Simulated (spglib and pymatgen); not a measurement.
A powder of Sr(As$_{2}$Rh$_{3}$)$_{2}$ is hexagonal.

Simulated powder pattern, Cu Kα, λ = 1.54184 Å (kinematic, ideal powder, no thermal factors, no anomalous dispersion; the 18 strongest lines at most, above 1 %, up to 2θ = 90°):

```tsv
2θ (°)	I/Imax (%)
14.10	14
34.02	20
37.00	100
37.90	30
43.22	16
44.91	57
47.40	27
49.61	11
50.33	27
58.17	6.3
62.23	13
64.70	5.8
66.07	8.3
69.72	7.2
71.63	18
80.46	16
81.24	9.6
86.45	8.4
```

Task: Assign Miller indices and find the cell.

Result: Centring P, a = 7.2517 Å, b = 7.2517 Å, c = 3.8357 Å, α = 90.00°, β = 90.00°, γ = 120.00°. Lines: 14.10° (1 0 -1 0), 34.02° (1 1 -2 1), 37.00° (2 0 -2 1), 37.90° (2 1 -3 0), 43.22° (3 0 -3 0), 44.91° (2 1 -3 1), 47.40° (0002), 49.61° (3 0 -3 1), 50.33° (2 2 -4 0), 58.17° (3 1 -4 1), 62.23° (2 1 -3 2), 64.70° (3 2 -5 0), 66.07° (3 0 -3 2), 69.72° (3 2 -5 1), 71.63° (2 2 -4 2), 80.46° (5 0 -5 1), 81.24° (2 0 -2 3), 86.45° (2 1 -3 3). The structure behind the pattern has space group P-6m2 (No. 187); the lines alone need not fix it.

Structure: Materials Project mp-16045, relaxed with DFT. Analysis: spglib and pymatgen, 0.01 Å.
